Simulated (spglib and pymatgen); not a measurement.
GaAg₃ structure problem

Space group P-6m2 (No. 187); a = 2.9379 Å, b = 2.9379 Å, c = 9.1161 Å, α = 90.00°, β = 90.00°, γ = 120.00°

| atom | site | symmetry | x | y | z |
|---|---|---|---|---|---|
| Ga | 1e | -6m2 | 0.6667 | 0.3333 | 0.0000 |
| Ag | 1f | -6m2 | 0.6667 | 0.3333 | 0.5000 |
| Ag | 2h | 3m. | 0.3333 | 0.6667 | 0.2419 |

### Question
List the spots of the zero-order Laue zone for the beam along [100].

### Answer
one of each Friedel pair, out to 0.77 1/Å (kinematic intensities, thin crystal, no double diffraction; above 0.5 % of the strongest):

| hkl | g (1/Å) | d (Å) | I (%) |
|---|---|---|---|
| 002 | 0.219 | 4.558 | 0.8 |
| 003 | 0.329 | 3.039 | 3.8 |
| 010 | 0.393 | 2.544 | 30 |
| 011 | 0.408 | 2.451 | 1.2 |
| 0 1 -1 | 0.408 | 2.451 | 1.2 |
| 004 | 0.439 | 2.279 | 100 |
| 012 | 0.450 | 2.222 | 74 |
| 0 1 -2 | 0.450 | 2.222 | 74 |
| 013 | 0.513 | 1.951 | 0.6 |
| 0 1 -3 | 0.513 | 1.951 | 0.6 |
| 014 | 0.589 | 1.698 | 16 |
| 0 1 -4 | 0.589 | 1.698 | 16 |
| 015 | 0.675 | 1.482 | 2.0 |
| 0 1 -5 | 0.675 | 1.482 | 2.0 |
| 016 | 0.767 | 1.304 | 27 |
| 0 1 -6 | 0.767 | 1.304 | 27 |

Structure: Materials Project mp-1224795, relaxed with DFT. Worked out with spglib and pymatgen to 0.01 Å.
